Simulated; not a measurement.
```cif
data_GeS
_chemical_formula_sum 'Ge1 S1'
_space_group_name_H-M_alt 'Pm-3m'
_space_group_IT_number 221
_space_group_name_Hall '-P 4 2 3'
_cell_length_a 3.33036
_cell_length_b 3.33036
_cell_length_c 3.33036
_cell_angle_alpha 90.000
_cell_angle_beta 90.000
_cell_angle_gamma 90.000
loop_
_atom_site_label
_atom_site_type_symbol
_atom_site_symmetry_multiplicity
_atom_site_Wyckoff_symbol
_atom_site_fract_x
_atom_site_fract_y
_atom_site_fract_z
_atom_site_occupancy
Ge1 Ge 1 a 0.00000 0.00000 0.00000 1
S1 S 1 b 0.50000 0.50000 0.50000 1
```

**Question.** How many optical modes are there at Γ, of which symmetry, and which show in IR and Raman spectra?

**Answer.** Point group m-3m, 2 atoms in the primitive cell, 6 modes. Γ = 2T1u. Acoustic: T1u. IR active: T1u. Raman active: none. Silent: none. (Labels as in phonopy's character tables, standard setting.)

Relaxed structure: PBE, not spin-polarised, no dispersion term. This is a model phase: the elements were set into a structure type, and it need not exist. (spglib and pymatgen; tolerance 0.01 Å.)
